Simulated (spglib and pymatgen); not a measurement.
Space group P2₁/m (No. 11); a = 8.426 Å, b = 5.464 Å, c = 10.820 Å, α = 90.00°, β = 108.51°, γ = 90.00°

```
atom  site  symmetry       x       y       z
----  ----  --------  ------  ------  ------
As      2e         m  0.2736  0.7500  0.4195
As      2e         m  0.3918  0.7500  0.1594
As      2e         m  0.6000  0.2500  0.1787
Pb      2e         m  0.1566  0.2500  0.6110
Pb      2e         m  0.0393  0.2500  0.2209
Br      2e         m  0.1944  0.2500  0.9313
O       4f         1  0.4802  0.0032  0.7400
O       4f         1  0.1268  0.5069  0.4122
O       2e         m  0.2314  0.7500  0.2375
O       2e         m  0.8043  0.2500  0.2945
```

Question: List all atoms of the conventional cell.

Answer: 24 atoms, in fractional coordinates:

| atom | x | y | z |
|---|---|---|---|
| As | 0.2736 | 0.7500 | 0.4195 |
| As | 0.7264 | 0.2500 | 0.5805 |
| As | 0.3918 | 0.7500 | 0.1594 |
| As | 0.6082 | 0.2500 | 0.8406 |
| As | 0.4000 | 0.7500 | 0.8213 |
| As | 0.6000 | 0.2500 | 0.1787 |
| Pb | 0.1566 | 0.2500 | 0.6110 |
| Pb | 0.8434 | 0.7500 | 0.3890 |
| Pb | 0.0393 | 0.2500 | 0.2209 |
| Pb | 0.9607 | 0.7500 | 0.7791 |
| Br | 0.1944 | 0.2500 | 0.9313 |
| Br | 0.8056 | 0.7500 | 0.0687 |
| O | 0.4802 | 0.0032 | 0.7400 |
| O | 0.4802 | 0.4968 | 0.7400 |
| O | 0.5198 | 0.5032 | 0.2600 |
| O | 0.5198 | 0.9968 | 0.2600 |
| O | 0.1268 | 0.5069 | 0.4122 |
| O | 0.1268 | 0.9931 | 0.4122 |
| O | 0.8732 | 0.0069 | 0.5878 |
| O | 0.8732 | 0.4931 | 0.5878 |
| O | 0.2314 | 0.7500 | 0.2375 |
| O | 0.7686 | 0.2500 | 0.7625 |
| O | 0.1957 | 0.7500 | 0.7055 |
| O | 0.8043 | 0.2500 | 0.2945 |

The structure is the DFT-relaxed one (GGA, GGA+U or r2SCAN) of Materials Project entry mp-1192209. (spglib and pymatgen; tolerance 0.01 Å.)
